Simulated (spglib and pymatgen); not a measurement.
# MoS$_{2}$ in P-3m1

Space group P-3m1 (No. 164); a = b = 3.1845 Å, c = 21.6705 Å, α = β = 90.00°, γ = 120.00°

| atom | site | symmetry | x | y | z |
|---|---|---|---|---|---|
| Mo | 2d | 3m. | 0.6667 | 0.3333 | 0.1488 |
| S | 2d | 3m. | 0.3333 | 0.6667 | 0.2204 |
| S | 2d | 3m. | 0.3333 | 0.6667 | 0.0773 |

In the conventional cell, repeated periodically, the Mo atom at (0.6667, 0.3333, 0.1488) of the first cell is replaced by Sc; no atom relaxes.

### Question
What space group results, and how do the sites split?

### Answer
Trigonal, point group 3m (order 6, from 12), Pearson symbol hP6. Sites in one of the equivalent settings:

Space group P3m1 (No. 156); a = b = 3.1845 Å, c = 21.6705 Å, α = β = 90.00°, γ = 120.00°

| atom | site | symmetry | x | y | z |
|---|---|---|---|---|---|
| Sc | 1c | 3m. | 0.6667 | 0.3333 | 0.1488 |
| Mo | 1b | 3m. | 0.3333 | 0.6667 | 0.8512 |
| S | 1b | 3m. | 0.3333 | 0.6667 | 0.2204 |
| S | 1c | 3m. | 0.6667 | 0.3333 | 0.7796 |
| S | 1c | 3m. | 0.6667 | 0.3333 | 0.9227 |
| S | 1b | 3m. | 0.3333 | 0.6667 | 0.0773 |

Coordinates from mp-1023939 of the Materials Project (computed, not measured). Analysis: spglib and pymatgen, 0.01 Å.
